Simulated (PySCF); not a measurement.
Constitutional and geometric isomers with formula C3H8O. All species are isolated molecules in the gas phase. One relaxed conformer stands for each flexible species; it need not be the lowest. Strings in code marks are SMILES.

Computed with PySCF with ωB97X-D3(BJ)/def2-TZVP // PBE0-D3(BJ)/def2-TZVP. Delta-SCF ions had no search for a lower state. Excitations are Tamm–Dancoff values on a coarser integration grid. The basis has no diffuse functions, so Rydberg states are missing or too high.

```tsv
species	S1 excitation (TDA) (eV)	S1 oscillator strength	S1–T1 gap (TDA) (eV)	vertical ionisation energy (Delta-SCF) (eV)	HOMO–LUMO gap (eV)
`CCOC` (C–C–O–C torsion 72°)	8.05	0.028	0.27	9.84	13.05
`C(CO)C` (C–C–C–O torsion -180°, C–C–O–H torsion 180°)	7.44	0.000	0.38	10.59	13.39
`OC(C)C` (C–C–O–H torsion 53°)	7.56	0.005	0.35	10.42	13.14
```
